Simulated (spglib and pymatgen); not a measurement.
```
TiNi
1.0
   -3.05700     3.05700     5.73512
    3.05700    -3.05700     5.73512
    3.05700     3.05700    -5.73512
Ti Ni
8 8
Direct
  0.72900   0.72900   0.00000
  0.27100   0.27100   0.00000
  0.75000   0.25000   0.50000
  0.25000   0.75000   0.50000
  0.00000   0.50000   0.50000
  0.50000   0.00000   0.50000
  0.50000   0.50000   0.00000
  0.00000   0.00000   0.00000
  0.09443   0.09443   0.44744
  0.90557   0.90557   0.55256
  0.09443   0.64699   0.00000
  0.90557   0.35301   0.00000
  0.64699   0.64699   0.55256
  0.35301   0.35301   0.44744
  0.64699   0.09443   0.00000
  0.35301   0.90557   0.00000
```

### Question
Give the reciprocal lattice vectors (with 2π) and the volume of the Brillouin zone.

### Answer
rows in 1/Å:
```
0.0000  1.0277  0.5478
1.0277  0.0000  0.5478
1.0277  1.0277  0.0000
```

Zone volume 1.157 Å⁻³.

### Question
Reduce the Γ-centred 8×8×8 Monkhorst–Pack mesh by symmetry and time reversal: how many points are left?

### Answer
59 of 512.

Structure: Materials Project mp-1190013, relaxed with DFT. Analysis: spglib and pymatgen, 0.01 Å.
